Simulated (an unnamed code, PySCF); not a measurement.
GeHF2Br, SMILES [GeH]([F])([F])[Br].

Coordinates come from a B3LYP-D3(BJ)/def2-SVP optimisation. The structure was generated by enumeration, and PubChem lists no compound with its InChIKey, so it may never have been made.

Vertical ionisation energy (IE) and electron affinity (EA) in eV. Rows of orbital energies are one-electron estimates. Where ΔSCF, EOM or ADC give a negative EA the extra electron is unbound and the value depends on the basis.

| level | IE | EA |
|---|---|---|
| −ε(HOMO), −ε(LUMO), ωB97X/def2-TZVPD (PySCF) | 11.68 | -0.60 |
| −ε(HOMO), −ε(LUMO), PBE/def2-TZVPD (PySCF) | 7.98 | 2.45 |
| ΔSCF, CAM-B3LYP/def2-SVPD (unnamed code), final states of multiplicity 2 and 2 | (withheld) | (withheld) |
| ΔSCF, PBE/def2-SVPD (unnamed code), final states of multiplicity 2 and 2 | 11.59 | -0.11 |

Question: Fill in the missing entries. (The exact figures need the calculation; the answer reports its results.)

Answer: 
- ΔSCF, CAM-B3LYP/def2-SVPD (unnamed code), final states of multiplicity 2 and 2, IE: 11.93
- ΔSCF, CAM-B3LYP/def2-SVPD (unnamed code), final states of multiplicity 2 and 2, EA: -0.26

Question: What vertical singlet–triplet gap does ΔSCF give with CAM-B3LYP/def2-SVPD (unnamed code) and with PBE/def2-SVPD (unnamed code)? (An estimate is asked for; the answer gives what the named calculation found.)

Answer: 6.06 and 5.73 eV (triplet above singlet where positive).
